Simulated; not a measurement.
Molecule: Au3, charge 0, multiplicity 2. The spin state was set by rule; other spins were not relaxed. 
Geometry from a B3LYP-D3(BJ)/def2-TZVP optimisation:
```
Au
Au 1 2.6006
Au 1 2.6006 2 129.49
```
Charge 0, spin multiplicity 2.

Wanted: atomisation energy (electronic, to ground-state atoms), in kcal/mol. Valence correlation only, unless marked. Open shells are spin-unrestricted. Spin-orbit coupling is left out. Frozen are the shells of the preceding noble gas and the d and f shells that filled before the atom's block. Past Kr the def2 sets carry scalar-relativistic core potentials. The coupled-cluster limit lacks core correlation, which all-electron functionals hold. Basis-set limits of correlation are two-point, X^-3; Hartree-Fock from the larger set. [CCSD(T)-MP2]/basis is that difference in the basis named.

```json
[
 {"level": "B3LYP-D4/def2-TZVPD", "program": "unnamed code + dftd4", "atomisation energy (kcal/mol)": "70.7"},
 {"level": "PBE0-D4/def2-TZVP", "program": "unnamed code + dftd4", "atomisation energy (kcal/mol)": "70.7"},
 {"level": "B2GP-PLYP/def2-TZVPD", "program": "unnamed code", "atomisation energy (kcal/mol)": "(withheld)"},
 {"level": "B2PLYP-D3(BJ)/def2-TZVPD", "program": "unnamed code + dftd3", "atomisation energy (kcal/mol)": "(withheld)"},
 {"level": "SCS-MP2/def2-SVP", "program": "unnamed code", "atomisation energy (kcal/mol)": "58.8"},
 {"level": "RI-MP2/CBS(def2-TZVPPD,def2-QZVPPD)+[CCSD(T)-MP2]/def2-SVPD", "program": "unnamed code", "atomisation energy (kcal/mol)": "(withheld)"}
]
```

Complete the blanks.


- B2GP-PLYP/def2-TZVPD, atomisation energy (kcal/mol): 68.0
- B2PLYP-D3(BJ)/def2-TZVPD, atomisation energy (kcal/mol): 72.2
- RI-MP2/CBS(def2-TZVPPD,def2-QZVPPD)+[CCSD(T)-MP2]/def2-SVPD, atomisation energy (kcal/mol): 76.3
